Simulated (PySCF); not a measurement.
Gas-phase reaction: 2 HfCl2(OH)2 + 4 ClO → 2 HfCl4 + 2 H2O + 3 O2

Method: PySCF energies plus ideal-gas RRHO corrections (1 bar). † marks an energy on the PBE0/def2-TZVP geometry and frequencies; other levels use their own. Open shells (unrestricted): ClO (multiplicity 2, electronic degeneracy 4), O2 (multiplicity 3); the rest are closed-shell singlets. Spin-orbit splitting is ignored; it lowers the true energy and changes the entropy of ClO. B3LYP is the form with VWN-RPA correlation. Hf: scalar-relativistic def2 core potential, no spin-orbit coupling. HfCl2(OH)2: computed as isolated molecules; such fragments, hydroxides, amides, oligomers or adducts are transient or little studied in the gas. The harmonic model lacks anharmonicity and excited electronic states, which grow with temperature; levels with a mode under 35 cm⁻¹ are left out. Soft modes under 120 cm⁻¹ make the harmonic entropy rough for HfCl2(OH)2, HfCl4.

ΔH° and ΔS° at 298 K: B3LYP/def2-TZVP† -354 kJ, 37 J/K; BLYP/def2-TZVP† -330 kJ, 37 J/K; M06-2X/def2-TZVP† -389 kJ, 37 J/K; PBE/def2-SVP -475 kJ, 48 J/K.

Task: With the heat capacities included, give log10 K (1 bar) at 600, 1400, 1600, 2000, 2500 K from B3LYP/def2-TZVP†, BLYP/def2-TZVP†, M06-2X/def2-TZVP†, PBE/def2-SVP.

Result: 
```json
[
 {"T (K)": "600", "B3LYP/def2-TZVP†": "32.5", "BLYP/def2-TZVP†": "30.4", "M06-2X/def2-TZVP†": "35.6", "PBE/def2-SVP": "43.6"},
 {"T (K)": "1400", "B3LYP/def2-TZVP†": "14.0", "BLYP/def2-TZVP†": "13.1", "M06-2X/def2-TZVP†": "15.3", "PBE/def2-SVP": "19.1"},
 {"T (K)": "1600", "B3LYP/def2-TZVP†": "12.2", "BLYP/def2-TZVP†": "11.4", "M06-2X/def2-TZVP†": "13.4", "PBE/def2-SVP": "16.7"},
 {"T (K)": "2000", "B3LYP/def2-TZVP†": "9.6", "BLYP/def2-TZVP†": "9.0", "M06-2X/def2-TZVP†": "10.6", "PBE/def2-SVP": "13.4"},
 {"T (K)": "2500", "B3LYP/def2-TZVP†": "7.5", "BLYP/def2-TZVP†": "7.0", "M06-2X/def2-TZVP†": "8.2", "PBE/def2-SVP": "10.6"}
]
```
